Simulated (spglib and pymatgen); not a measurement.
Space group I4/mcm (No. 140); a = 6.3557 Å, b = 6.3557 Å, c = 5.2361 Å, α = 90.00°, β = 90.00°, γ = 90.00°

```csv
atom,site,symmetry,x,y,z
Hf,8h,m.2m,0.3344,0.1656,0.0000
Ni,4a,422,0.0000,0.0000,0.2500
```

### Question
Decompose the zone-centre vibrations into irreducible representations and say which are IR or Raman active.

### Answer
Point group 4/mmm, 6 atoms in the primitive cell, 18 modes. Γ = A1g + 2A2g + B1g + B2g + 2Eg + 2A2u + B1u + 3Eu. Acoustic: A2u + Eu. IR active: A2u + 2Eu. Raman active: A1g + B1g + B2g + 2Eg. Silent: 2A2g + B1u. (Labels as in phonopy's character tables, standard setting.)

Coordinates from mp-861 of the Materials Project (computed, not measured). Analysis: spglib and pymatgen, 0.01 Å.
